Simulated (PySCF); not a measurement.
Gas-phase reaction: 4 SiHCl₂ + 2 Cl + C₃H₈ ⇌ 3 CH₃SiHCl₂ + SiCl₄

Computed with PySCF (xtb for GFN2) and rigid-rotor harmonic-oscillator thermochemistry at 1 bar. † marks an energy on the PBE0/def2-TZVP geometry and frequencies; other levels use their own. MP2 freezes the core. 6-31G* has spherical d functions here. Open shells (unrestricted): SiHCl₂ (multiplicity 2), Cl (multiplicity 2, electronic degeneracy 6); the rest are closed-shell singlets. GFN2 has no spin-polarisation term. Spin-orbit splitting is ignored; it lowers the true energy and changes the entropy of Cl. B3LYP is the form with VWN-RPA correlation. SiHCl₂: computed as isolated molecules; such fragments, hydroxides, amides, oligomers or adducts are transient or little studied in the gas. MP2 isn't extrapolated to the basis-set limit; its ΔH°(298 K) is -1313.8 kJ in def2-SVP and -1410.8 kJ in def2-TZVPP. The harmonic model lacks anharmonicity and excited electronic states, which grow with temperature; levels with a mode under 35 cm⁻¹ are left out. Internal rotation in C₃H₈, CH₃SiHCl₂ is treated as a harmonic vibration of one conformer, which makes the entropy rough.

| level | ΔE electronic, kJ | ΔH°(298 K), kJ | ΔS°(298 K), J/K | ΔG°(600 K), kJ |
|---|---|---|---|---|
| B3LYP/6-31G* | -1238 | -1223 | -472 | -942 |
| B3LYP/def2-TZVP† | -1275 | -1262 | -471 | -982 |
| BLYP/def2-TZVP† | -1230 | -1217 | -471 | -937 |
| GFN2-xTB | -1143 | -1132 | -448 | -865 |
| HF/6-31G* | -1019 | -1007 | -477 | -723 |
| MP2/def2-SVP† | -1327 | -1314 | -471 | -1034 |
| PBE/def2-TZVP† | -1308 | -1295 | -471 | -1015 |
| PBE0/def2-QZVP† | -1325 | -1312 | -471 | -1032 |
| r2SCAN/def2-TZVP† | -1336 | -1323 | -471 | -1043 |
| LDA/def2-TZVP† | -1490 | -1477 | -471 | -1197 |
| ωB97X-V/def2-TZVP† | -1398 | -1385 | -471 | -1105 |
ΔH° is lowest at LDA/def2-TZVP† and highest at HF/6-31G*. No reference value is set beside these.
